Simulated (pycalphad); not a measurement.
All values are pycalphad results on the COST 507 light-alloy database (1999) (1 atm), not direct measurements. The database dates from 1999; later assessments differ in places, in temperatures and in the compounds included. Phase fractions are per mole of atoms.

Q: Give the equilibrium state of Al-2.34Zn-0.29Sn (at.%) at 420 K.

A: FCC_A1, fraction 0.997, with 2.3 Zn, <0.01 Sn at.%; BCT_A5, fraction 0.003, with 0.34 Zn, 99.35 Sn at.%.

Q: Give the equilibrium state of Al-2.34Zn-0.29Sn (at.%) at 580 K.

A: 
```
T = 580.00 K, P = 101325 Pa, N = 1 mol of atoms
G = -19548 J/mol, H = 7741 J/mol, S = 47.05 J/(mol K)  (SER reference)
chemical potentials (J/mol): Al -19175, Zn -33228, Sn -34230
phase             fraction      x(Al)      x(Zn)      x(Sn)
FCC_A1              0.9969     0.9766     0.0233    0.00015
LIQUID              0.0031     0.0458     0.0708     0.8834
```

FCC_A1 is fcc; BCT_A5 is bct (Sn).
